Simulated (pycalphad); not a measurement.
**Phase fractions of Mg-85.6Al (at.%)**

Source of the numbers: pycalphad with the COST 507 light-alloy database (1999); pressure 1 atm. The data set is of 1999 and partly superseded. Phase fractions are per mole of atoms. Diffusion is slow at the low end, where real alloys seldom reach equilibrium.

| T (K) | LIQUID | FCC_A1 | ALMG_BETA |
|---|---|---|---|
| 900 | 1.000 | - | - |
| 850 | 0.765 | 0.235 | - |
| 800 | 0.311 | 0.689 | - |
| 750 | 0.031 | 0.969 | - |
| 700 | - | 1.000 | - |
| 650 | - | 0.899 | 0.101 |
| 600 | - | 0.817 | 0.183 |
| 550 | - | 0.758 | 0.242 |
| 500 | - | 0.715 | 0.285 |
| 450 | - | 0.685 | 0.315 |
| 400 | - | 0.663 | 0.337 |
| 350 | - | 0.648 | 0.352 |

Database names, with the compositions (at.%) that they take in these runs: ALMG_BETA: Al 61 Mg 39. FCC_A1 is fcc.
